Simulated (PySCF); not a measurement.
Gas-phase reaction: (CH3)3Si ⇌ CH3SiH + C2H5

Computed with PySCF and rigid-rotor harmonic-oscillator thermochemistry at 1 bar. S°(298 K) at PBE0/def2-TZVP differs from the NASA 1993 table for C2H5 (+9 J/mol/K); whether the harmonic model or the table's entry is off was not settled. † marks an energy on the PBE0/def2-TZVP geometry and frequencies; other levels use their own. 6-31G* has spherical d functions here. Open shells (unrestricted): (CH3)3Si (multiplicity 2), C2H5 (multiplicity 2); the rest are closed-shell singlets. (CH3)3Si, CH3SiH: computed as isolated molecules; such fragments, hydroxides, amides, oligomers or adducts are transient or little studied in the gas. The harmonic model lacks anharmonicity and excited electronic states, which grow with temperature; levels with a mode under 35 cm⁻¹ are left out. Internal rotation in (CH3)3Si, CH3SiH, C2H5 is treated as a harmonic vibration of one conformer, which makes the entropy rough.

```csv
level,"ΔE electronic, kJ","ΔH°(298 K), kJ","ΔS°(298 K), J/K","ΔG°(800 K), kJ"
BLYP/def2-TZVP†,283,265,180,122
HF/6-31G*,261,241,177,101
PBE/def2-SVP,316,298,180,156
PBE0/def2-SVP†,321,303,180,161
PBE0/def2-TZVP,326,308,180,166
r2SCAN/def2-TZVP†,334,315,180,173
LDA/def2-TZVP†,365,346,180,204
ωB97X-V/def2-TZVP†,325,307,180,165
```
ΔH° is lowest at HF/6-31G* and highest at LDA/def2-TZVP†. No reference value is set beside these.
